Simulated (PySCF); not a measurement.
Gas-phase reaction: Si + 3 Cl ⇌ SiCl3

Method: PySCF energies plus ideal-gas RRHO corrections (1 bar). 'Table' is the NASA 1993 thermochemical table (part measured, part estimated). After a fit of one offset per element over all species, the range-separated, M06-2X, PBE0/def2-QZVP and CCSD(T)/def2-TZVPP enthalpies, where run, lie to one side of the table for SiCl3 (+68 kJ/mol): a fault of the table's entry, another state or a shared error of the levels is possible; this was not checked at source. † marks an energy on the PBE0/def2-TZVP geometry and frequencies; other levels use their own. CCSD(T) freezes the core. Open shells (unrestricted): Si (multiplicity 3), Cl (multiplicity 2), SiCl3 (multiplicity 2). Spin-orbit splitting is ignored; it lowers the true energy and changes the entropy of Si, Cl. For this reaction the table lies outside the span of B3LYP, CCSD(T), M06-2X, MP2, PBE0, r2SCAN, ωB97M-V, ωB97X-V in their largest bases here; which side is off was not settled. CCSD(T) isn't extrapolated to the basis-set limit. The table's entry may be an old estimate for SiCl3 (not checked at source).

| level | ΔH°(298 K), kJ |
|---|---|
| table | -1204.3 |
| BLYP/def2-TZVP† | -1087.2 |
| CCSD(T)/def2-TZVPP† | … |
| PBE/def2-SVP | … |
| PBE0/def2-TZVP | -1152.4 |
| r2SCAN/def2-TZVP† | … |

Fill in the missing entries.


- CCSD(T)/def2-TZVPP†, ΔH°(298 K), kJ: -1091.2
- PBE/def2-SVP, ΔH°(298 K), kJ: -1156.5
- r2SCAN/def2-TZVP†, ΔH°(298 K), kJ: -1181.7
